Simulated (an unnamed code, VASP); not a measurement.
# Cross-check of ZrSnSe4 between VASP and the unnamed code, part 2 of 2

Wanted: the spread between two codes on one cell, functional and k mesh. Of the first pair: The structure shown is the start of the unnamed-code relaxation below; VASP solves that cell, so the two are compared at the walk's first step.

VASP 6.6.1 and the unnamed code.

So far: The structure; the unnamed code: relaxation, PBE with D3(BJ); VASP: single point, PBE with D3(BJ), start cell, pair 1.

## 3. VASP: single point, PBE with D3(BJ), start cell, pair 1 (continued)

Level of this step: PBE with D3(BJ); plane waves and PAW (Sn_d, Se, Zr_sv) (VASP).

Numbers of over 12 decimals in the logs are rounded to 6 here.

OUTCAR, selected parts (step 3):

```text
ion  position               nearest neighbor table
   1  0.000  0.000  0.432-   3 2.72   2 2.72   2 2.72   3 2.72   3 2.72   2 2.72
   2  0.333  0.667  0.466-   1 2.72   1 2.72   1 2.72
   3  0.667  0.333  0.398-   1 2.72   1 2.72   1 2.72
   4  0.667  0.333  0.602-   6 2.72   6 2.72   6 2.72
   5  0.333  0.667  0.534-   6 2.72   6 2.72   6 2.72
   6  0.000  0.000  0.568-   4 2.72   5 2.72   5 2.72   4 2.72   4 2.72   5 2.72

  LATTYP: Found a hexagonal cell.
 ALAT       =     3.8300000000
 C/A-ratio  =    12.0104438642

 Subroutine GETGRP returns: Found  6 space group operations
 (whereof  6 operations were pure point group operations)

The static configuration has the point symmetry C_3v.

 Found      7 irreducible k-points:

   k-points           NKPTS =      7   k-points in BZ     NKDIM =      7   number of bands    NBANDS=     31

   dimension x,y,z NGX =    28 NGY =   28 NGZ =  300
   dimension x,y,z NGXF=    56 NGYF=   56 NGZF=  600

   ENCUT  =  400.0 eV  29.40 Ry    5.42 a.u.   6.25  6.25 75.01*2*pi/ulx,y,z

   NELECT =      50.0000    total number of electrons

 k-points in reciprocal lattice and weights: Automatic mesh
   0.00000000  0.00000000  0.00000000       0.028
   0.16666667 -0.00000000  0.00000000       0.167
   0.33333333  0.00000000  0.00000000       0.167
   0.50000000  0.00000000  0.00000000       0.083
   0.16666667  0.16666667  0.00000000       0.167
   0.33333333  0.16666667  0.00000000       0.333
   0.33333333  0.33333333  0.00000000       0.056

 dipolmoment           0.000000      0.000000      0.009909 electrons x Angstroem

 average (electrostatic) potential at core
       1-110.2044       2 -60.9303       3 -60.8220       4 -60.4196       5 -60.5614
       6 -87.4444

 E-fermi :  -2.8724

 k-point     1 :       0.0000    0.0000    0.0000
  band No.  band energies     occupation
    ...
     21      -3.5945      2.00000
     22      -3.5945      2.00000
     23      -3.5845      2.00000
     24      -3.0191      1.99869
     25      -3.0191      1.99869
     26      -1.8399      0.00000
     27      -1.8399      0.00000
     28      -1.7789      0.00000
     29      -1.0414      0.00000
     30      -0.4041      0.00000
    ...

 k-point     2 :       0.1667   -0.0000    0.0000
  band No.  band energies     occupation
    ...
     21      -4.6106      2.00000
     22      -4.4685      2.00000
     23      -3.6899      2.00000
     24      -3.4778      2.00000
     25      -3.2803      2.00000
     26      -1.8766      0.00000
     27      -1.1860      0.00000
     28      -1.1420      0.00000
     29      -0.6747      0.00000
     30       0.4026      0.00000
    ...

 k-point     3 :       0.3333    0.0000    0.0000
  band No.  band energies     occupation
    ...
     21      -5.2834      2.00000
     22      -4.4854      2.00000
     23      -4.0833      2.00000
     24      -3.6936      2.00000
     25      -3.6109      2.00000
     26      -2.3109      0.00000
     27      -2.0544      0.00000
     28      -0.5841      0.00000
     29      -0.2965      0.00000
     30       0.7521      0.00000
    ...

 Edisp (eV)   -1.83356

  Total      -1.34960    -1.34960     1.41861    -0.00000     0.00000     0.00000
  in kB      -3.70024    -3.70024     3.88944    -0.00000     0.00000     0.00000
  external pressure =       -1.17 kB  Pullay stress =        0.00 kB

  energy-cutoff  :      400.00
  volume of cell :      584.37
      direct lattice vectors                 reciprocal lattice vectors
     3.830000000  0.000000000  0.000000000     0.261096606  0.150744209  0.000000000
    -1.915000000  3.316877000  0.000000000     0.000000000  0.301488418  0.000000000
     0.000000000  0.000000000 46.000000000     0.000000000  0.000000000  0.021739130

 POSITION                                       TOTAL-FORCE (eV/Angst)
 -----------------------------------------------------------------------------------
      0.00000      0.00000     19.87000        -0.000000      0.000000     -0.138639
     -0.00000      2.21125     21.45000         0.000000     -0.000000     -0.013658
      1.91500      1.10563     18.29000        -0.000000      0.000000     -0.229277
      1.91500      1.10563     27.71000        -0.000000      0.000000     -0.215929
     -0.00000      2.21125     24.55000         0.000000     -0.000000      0.563386
      0.00000      0.00000     26.13000        -0.000000     -0.000000      0.034118
 -----------------------------------------------------------------------------------
    total drift:                               -0.000000     -0.000714     -0.002028

  FREE ENERGIE OF THE ION-ELECTRON SYSTEM (eV)
  ---------------------------------------------------
  free  energy   TOTEN  =       -33.0795907583 eV

  energy  without entropy=      -33.0795659876  energy(sigma->0) =      -33.07957837

 vacuum level on the upper side and lower side of the slab         2.722         2.581

 total charge
# of ion       s       p       d       tot
------------------------------------------
    1        1.063   1.015  10.097  12.174
    2        1.491   2.308   0.028   3.827
    3        1.482   2.315   0.025   3.822
    4        1.461   2.392   0.025   3.877
    5        1.466   2.392   0.028   3.886
    6        2.164   6.002   1.432   9.598
--------------------------------------------------
tot          9.125  16.423  11.636  37.184

[... 3 further parts left out ...]
```

## 4. Differences

Known differences besides the potentials themselves: the unnamed code cuts the interaction across the vacuum, VASP repeats the sheet with a dipole correction (LDIPOL); the data sets hold 90 valence electrons in the unnamed code (on its PAW soft_1 files) and 50 in VASP; the cutoff is 420 eV in the unnamed code and 400 eV in VASP. Total energies have different zeros and are not compared.

Forces (eV/Å; atoms numbered as in POSCAR):

| atom | unnamed code x, y, z | VASP x, y, z |
| --- | --- | --- |
| Sn1 | 0.000, 0.000, -0.135 | 0.000, 0.000, -0.139 |
| Se2 | 0.000, 0.000, -0.031 | 0.000, 0.000, -0.014 |
| Se3 | 0.000, 0.000, -0.214 | 0.000, 0.000, -0.229 |
| Se4 | 0.000, 0.000, -0.233 | 0.000, 0.000, -0.216 |
| Se5 | 0.000, 0.000, 0.579 | 0.000, 0.000, 0.563 |
| Zr6 | 0.000, 0.000, 0.033 | 0.000, 0.000, 0.034 |

The forces differ by 7.7 meV/Å r.m.s., which is 4.9 % of the r.m.s. force of 0.156 eV/Å (both taken over all components). Where the cell holds vacuum, a pressure given here is an average over it and none of the material.

## 5. The unnamed code: relaxation, PBE with D3(BJ)

This run makes the geometry at which the two programs are then compared.

The structure compared here is the end of the unnamed-code relaxation.

This is the run of step 2 again, met here at its other cell.

## 6. VASP: single point, PBE with D3(BJ), relaxed cell, pair 2

The same cell, functional, mesh and smearing now go to VASP, with its own data sets.

The input, INCAR:

```
SYSTEM = ZrSnSe4
PREC = Accurate
ENCUT = 400
EDIFF = 1E-06
NELM = 120
ISMEAR = -1
SIGMA = 0.02
LREAL = .FALSE.
ALGO = Normal
GGA = PE
IVDW = 12
NBANDS = 31
LASPH = .TRUE.
LORBIT = 11
LWAVE = .FALSE.
LCHARG = .FALSE.
ISIF = 2
LDIPOL = .TRUE.
IDIPOL = 3
DIPOL = 0.5 0.5 0.5
LVHAR = .TRUE.
GGA_COMPAT = .FALSE.
EFERMI = MIDGAP
NELMDL = -8
KPAR = 2
```

The input, POSCAR:

```
ZrSnSe4
1.0
    3.7913522254      0.0000000000      0.0000000000
   -1.8956761127      3.2834073419      0.0000000000
    0.0000000000      0.0000000000     46.0000000000
Sn Se Zr
1 4 1
Direct
    0.0000000000      0.0000000000      0.4269236951
    0.3333333333      0.6666666667      0.4619722653
    0.6666666667      0.3333333333      0.3918886260
    0.6666666667      0.3333333333      0.6072909920
    0.3333333333      0.6666666667      0.5388694488
    0.0000000000      0.0000000000      0.5730549728
```

The input, KPOINTS:

```
Automatic mesh
0
Gamma
6 6 1
0 0 0
```

PAW data sets: Sn_d, Se and Zr_sv (PBE family, release 64).

Command:

```bash
> mpirun -np 2 vasp_std
```

The log of the run:

```text
[... set-up lines as in an earlier step ...]
 entering main loop
       N       E                     dE             d eps       ncg     rms          rms(c)
DAV:   1     0.442151686241E+03    0.44215E+03   -0.17742E+04   506   0.103E+03
DAV:   2     0.215987835199E+02   -0.42055E+03   -0.41392E+03   606   0.272E+02
DAV:   3    -0.292443372672E+02   -0.50843E+02   -0.50590E+02   566   0.112E+02
DAV:   4    -0.331944797149E+02   -0.39501E+01   -0.39430E+01   782   0.255E+01
[...]
DAV:  26    -0.313699229532E+02   -0.19359E-05   -0.43724E-08   336   0.644E-04    0.129E-04
DAV:  27    -0.313699239565E+02   -0.10033E-05   -0.20377E-08   315   0.478E-04    0.491E-05
DAV:  28    -0.313699243435E+02   -0.38702E-06   -0.10889E-08   336   0.322E-04
   1 F= -.33167554E+02 E0= -.33167547E+02  d E =-.125394E-04
```

Parts of OUTCAR (step 6):

```text
 Edisp (eV)   -1.79763

  Total       0.01342     0.01342     0.01433     0.00000     0.00000    -0.00000
  in kB       0.03754     0.03754     0.04008     0.00000     0.00000    -0.00000
  external pressure =        0.04 kB  Pullay stress =        0.00 kB

 POSITION                                       TOTAL-FORCE (eV/Angst)
 -----------------------------------------------------------------------------------
      0.00000      0.00000     19.63849         0.000000     -0.000000     -0.011742
     -0.00000      2.18894     21.25072        -0.000000      0.000000      0.022188
      1.89568      1.09447     18.02688        -0.000000     -0.000000     -0.008130
      1.89568      1.09447     27.93539         0.000000     -0.000000      0.020117
     -0.00000      2.18894     24.78799        -0.000000     -0.000000     -0.017478
      0.00000      0.00000     26.36053         0.000000     -0.000000     -0.004955
 -----------------------------------------------------------------------------------
    total drift:                               -0.000000     -0.000000     -0.001607

  FREE ENERGIE OF THE ION-ELECTRON SYSTEM (eV)
  ---------------------------------------------------
  free  energy   TOTEN  =       -33.1675535339 eV

  energy  without entropy=      -33.1675409945  energy(sigma->0) =      -33.16754726

[... 1 part as in an earlier step ...]

[... 2 further parts left out ...]
[key lines of the parts left out:]
E-fermi :  -2.7471
```

## 7. Differences

What differs besides the data sets and the points named for the pairs above, as far as they apply: the data sets hold 90 valence electrons in the unnamed code (on its PAW soft_1 files) and 50 in VASP. Total energies have different zeros and are not compared.

Compared:

| quantity | unnamed code | VASP | difference |
| --- | --- | --- | --- |
| gap on the k mesh (eV) | 0.336 | 0.332 | +0.004 |

The largest component of a force difference here is 18 meV/Å. A gap on the mesh is an upper bound, since the band edges may lie between its points. Where the cell holds vacuum, a pressure given here is an average over it and none of the material.

## 8. Results

- r.m.s. force difference (single point, PBE with D3(BJ), start cell, pair 1): 7.7 meV/Å
- difference in gap on the k mesh (single point, PBE with D3(BJ), relaxed cell, pair 2): 0.0036 eV
- r.m.s. force difference (single point, PBE with D3(BJ), relaxed cell, pair 2): 8.0 meV/Å

In words: The r.m.s. force difference is 8.0 meV/Å (single point, PBE with D3(BJ), relaxed cell, pair 2), within the 12 meV/Å picked in this series as the mark of a large difference. The data sets hold unlike numbers of valence electrons (90 in the unnamed code and 50 in VASP), so part of the differences may come from the potentials. How closely two codes agree says nothing of how well the functional describes the real material.

[Lines on the potential files, build, host, timing and source positions are cut from VASP's logs without a mark.]

[Logs are printed without paths, hosts, clocks, repeated set-up lines and the standing remarks that a program may print on its own settings, such as how far it seeks lower states.]

[Hosts, paths, dates, database ids (printed as entryN), source tags and the programs' standing remarks are cut or masked in the printed files.]

[VASP runs that did not converge can be left out without a line of their own.]
